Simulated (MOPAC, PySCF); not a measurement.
A family of related molecules: H2E=E'H2. Isolated molecules, 0 K electronic values unless said otherwise. One relaxed conformer stands for each flexible species; it need not be the lowest. Strings in code marks are SMILES.

Quantity: vertical ionisation energy (energy after one electron is removed minus that of the parent at the parent's geometry), in eV.

Level 1: CAM-B3LYP-D3(BJ)/def2-TZVP (PySCF)
Level 2: minus the HOMO energy of CAM-B3LYP-D3(BJ)/def2-TZVP (PySCF)
Level 3: minus the HOMO energy of PM6 // CAM-B3LYP-D3(BJ)/def2-TZVP (MOPAC)
Level 4: HF/6-31G* // CAM-B3LYP-D3(BJ)/def2-TZVP (PySCF)

```csv
species,level 1,level 2,level 3,level 4
`C=[SiH2]`,8.79,7.85,8.24,7.25
`BN`,11.42,10.15,10.90,9.58
`[SiH2]=[SiH2]`,7.98,7.10,7.24,6.88
`[NH2][GaH2]`,9.85,8.84,10.10,8.12
`[CH2]=[GeH2]`,8.61,7.71,8.90,7.01
```
